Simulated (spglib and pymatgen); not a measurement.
## V₅Se₈ structure problem

The cell below is in an arbitrary setting: basis, origin, orientation and order of atoms are not standard.

```
V5Se8
1.0
   -5.08664     4.71157    -0.32631
    4.08236   -13.09965     0.31794
    5.12027     7.88954     5.76493
Se V
8 5
Direct
  0.75561   0.79018   0.37599
  0.28718   0.80495   0.88887
  0.35643   0.55288   0.79505
  0.26457   0.29914   0.88495
  0.72917   0.28692   0.36888
  0.86539   0.06184   0.30401
  0.89183   0.56510   0.31112
  0.33382   0.04707   0.79113
  0.09772   0.19383   0.59970
  0.53010   0.14561   0.05960
  0.52328   0.65819   0.08030
  0.09090   0.70641   0.62040
  0.31050   0.92601   0.34000
```

Problem. What is the symmetry of this crystal? Give space group, standard cell and sites.

Solution. Monoclinic, point group 2/m, Pearson symbol mS26; the primitive cell holds 13 atoms. Sites, in one of the equivalent choices of origin:

Space group C2/m (No. 12); a = 11.933 Å, b = 7.094 Å, c = 8.448 Å, α = 90.00°, β = 133.05°, γ = 90.00°

```
atom  site  symmetry       x       y       z
----  ----  --------  ------  ------  ------
V       2c       2/m  0.5000  0.5000  0.5000
V       4i         m  0.2597  0.0000  0.5081
V       4g         2  0.0000  0.2804  0.0000
Se      8j         1  0.2905  0.2545  0.3282
Se      4i         m  0.0289  0.0000  0.8320
Se      4i         m  0.4511  0.0000  0.1699
```

Structure: Materials Project mp-1207893, relaxed with DFT. Worked out with spglib and pymatgen to 0.01 Å.
